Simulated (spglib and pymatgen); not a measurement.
This cell was written in a non-standard basis with a shifted origin.

```cif
data_Ce2K2Se8
_chemical_formula_sum 'Ce2 K2 Se8'
_space_group_name_H-M_alt 'P 1'
_space_group_IT_number 1
_cell_length_a 10.54615
_cell_length_b 8.37884
_cell_length_c 9.05719
_cell_angle_alpha 90.000
_cell_angle_beta 115.430
_cell_angle_gamma 37.393
loop_
_space_group_symop_operation_xyz
  'x, y, z'
loop_
_atom_site_label
_atom_site_type_symbol
_atom_site_fract_x
_atom_site_fract_y
_atom_site_fract_z
_atom_site_occupancy
Ce1 Ce 0.89246 0.59613 0.81514 1
Ce2 Ce 0.89246 0.59613 0.31514 1
K1 K 0.89246 0.09613 0.81514 1
K2 K 0.89246 0.09613 0.31514 1
Se1 Se 0.65788 0.61664 0.94785 1
Se2 Se 0.65788 0.04478 0.44785 1
Se3 Se 0.39246 0.88206 0.44785 1
Se4 Se 0.12704 0.57562 0.18243 1
Se5 Se 0.39246 0.88206 0.18243 1
Se6 Se 0.39246 0.31020 0.94785 1
Se7 Se 0.39246 0.31020 0.68243 1
Se8 Se 0.12704 0.14748 0.68243 1
```

Task: Find the space group, the conventional cell and the occupied Wyckoff positions.

Result: Tetragonal, point group 4/mmm, Pearson symbol tP12; the primitive cell holds 12 atoms. Sites, in one of the equivalent choices of origin:

Space group P4/nbm, origin choice 1 (No. 125); a = 6.404 Å, b = 6.404 Å, c = 8.379 Å, α = 90.00°, β = 90.00°, γ = 90.00°

```json
[
 {"atom": "K", "site": "2b", "symmetry": "422", "x": "0.5000", "y": "0.5000", "z": "0.5000"},
 {"atom": "Ce", "site": "2a", "symmetry": "422", "x": "0.0000", "y": "0.0000", "z": "0.0000"},
 {"atom": "Se", "site": "8m", "symmetry": "..m", "x": "0.3673", "y": "0.1327", "z": "0.2141"}
]
```

Coordinates from mp-22395 of the Materials Project (computed, not measured). Analysis: spglib and pymatgen, 0.01 Å.
